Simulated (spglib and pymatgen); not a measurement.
Space group Cmcm (No. 63); a = 4.509 Å, b = 16.780 Å, c = 7.255 Å, α = 90.00°, β = 90.00°, γ = 90.00°

```json
[
 {"atom": "Nd", "site": "4c", "symmetry": "m2m", "x": "0.0000", "y": "0.1187", "z": "0.7500"},
 {"atom": "In", "site": "4b", "symmetry": "2/m..", "x": "0.0000", "y": "0.5000", "z": "0.0000"},
 {"atom": "In", "site": "4c", "symmetry": "m2m", "x": "0.0000", "y": "0.0745", "z": "0.2500"},
 {"atom": "In", "site": "8f", "symmetry": "m..", "x": "0.0000", "y": "0.6882", "z": "0.0478"},
 {"atom": "Ni", "site": "4c", "symmetry": "m2m", "x": "0.0000", "y": "0.2265", "z": "0.2500"}
]
```

Question: Generate every atomic position in the conventional cell.

Answer: 24 atoms, in fractional coordinates:

```json
[
 {"atom": "Nd", "x": "0.0000", "y": "0.1187", "z": "0.7500"},
 {"atom": "Nd", "x": "0.0000", "y": "0.8813", "z": "0.2500"},
 {"atom": "Nd", "x": "0.5000", "y": "0.3813", "z": "0.2500"},
 {"atom": "Nd", "x": "0.5000", "y": "0.6187", "z": "0.7500"},
 {"atom": "In", "x": "0.0000", "y": "0.5000", "z": "0.0000"},
 {"atom": "In", "x": "0.0000", "y": "0.5000", "z": "0.5000"},
 {"atom": "In", "x": "0.5000", "y": "0.0000", "z": "0.0000"},
 {"atom": "In", "x": "0.5000", "y": "0.0000", "z": "0.5000"},
 {"atom": "In", "x": "0.0000", "y": "0.0745", "z": "0.2500"},
 {"atom": "In", "x": "0.0000", "y": "0.9255", "z": "0.7500"},
 {"atom": "In", "x": "0.5000", "y": "0.4255", "z": "0.7500"},
 {"atom": "In", "x": "0.5000", "y": "0.5745", "z": "0.2500"},
 {"atom": "In", "x": "0.0000", "y": "0.3118", "z": "0.5478"},
 {"atom": "In", "x": "0.0000", "y": "0.3118", "z": "0.9522"},
 {"atom": "In", "x": "0.0000", "y": "0.6882", "z": "0.0478"},
 {"atom": "In", "x": "0.0000", "y": "0.6882", "z": "0.4522"},
 {"atom": "In", "x": "0.5000", "y": "0.1882", "z": "0.0478"},
 {"atom": "In", "x": "0.5000", "y": "0.1882", "z": "0.4522"},
 {"atom": "In", "x": "0.5000", "y": "0.8118", "z": "0.5478"},
 {"atom": "In", "x": "0.5000", "y": "0.8118", "z": "0.9522"},
 {"atom": "Ni", "x": "0.0000", "y": "0.2265", "z": "0.2500"},
 {"atom": "Ni", "x": "0.0000", "y": "0.7735", "z": "0.7500"},
 {"atom": "Ni", "x": "0.5000", "y": "0.2735", "z": "0.7500"},
 {"atom": "Ni", "x": "0.5000", "y": "0.7265", "z": "0.2500"}
]
```

Coordinates from mp-1103113 of the Materials Project (computed, not measured). Analysis: spglib and pymatgen, 0.01 Å.
